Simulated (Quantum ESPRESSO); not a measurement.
# Convergence series on GeSb (F-43m, 2 atoms in the cell)

```yaml
crystal:
  lattice:
    - [0.00000, 3.21518, 3.21518]
    - [3.21518, 0.00000, 3.21518]
    - [3.21518, 3.21518, 0.00000]
  atoms:
    - { symbol: Ge, position: [0.75000, 0.75000, 0.75000] }
    - { symbol: Sb, position: [0.00000, 0.00000, 0.00000] }
```

Method of the run: PBEsol, PSlibrary PAW (PBE) pseudopotentials (plane waves; Quantum ESPRESSO 7.5).

The starting cell comes from a database of computed structures (which also holds hypothetical and non-ambient phases and stackings), without a prior relaxation at this level.

Held fixed: ecutwfc = 30 Ry; ecutrho = 180 Ry; occupations = smearing; smearing = marzari-vanderbilt; degauss = 0.019992 Ry; input_dft = pbesol; potentials = {Ge: Ge.pbe-n-kjpaw_psl.1.0.0.UPF, Sb: Sb.pbe-n-kjpaw_psl.1.0.0.UPF}; K_POINTS = automatic 12 12 12 0 0 0; mixing_beta = 0.4.

ΔF is the free energy per atom less that of the last row (7.3e-14 Ry).

The series runs over conv_thr = 0.0073 Ry; 0.00073 Ry; 7.3e-05 Ry; 7.3e-06 Ry; 7.3e-07 Ry; 7.3e-08 Ry; 7.3e-10 Ry; 1e-10 Ry; 7.3e-12 Ry; 7.3e-14 Ry.

Q: From which setting on does the pressure stay within 0.2 GPa of the last one?

A: From conv_thr = 0.00073 Ry on; the one before it is off by 0.42 GPa. The value it settles on is -1.7 GPa at this level of theory and with the other settings as held.

Q: From which setting on does the energy stay within 1 meV/atom of the last one?

A: From conv_thr = 0.00073 Ry on; the one before it is off by 1.6 meV/atom.

```
conv_thr    ΔF (meV/atom)  pressure (GPa)  iterations
----------  -------------  --------------  ----------
0.0073 Ry            1.64           -1.24           2
0.00073 Ry           0.11           -1.78           3
7.3e-05 Ry           0.02           -1.76           4
7.3e-06 Ry           0.00           -1.67           5
7.3e-07 Ry           0.00           -1.67           5
7.3e-08 Ry           0.00           -1.66           6
7.3e-10 Ry           0.00           -1.66           8
1e-10 Ry             0.00           -1.66           9
7.3e-12 Ry           0.00           -1.66           9
7.3e-14 Ry           0.00           -1.66          12
```
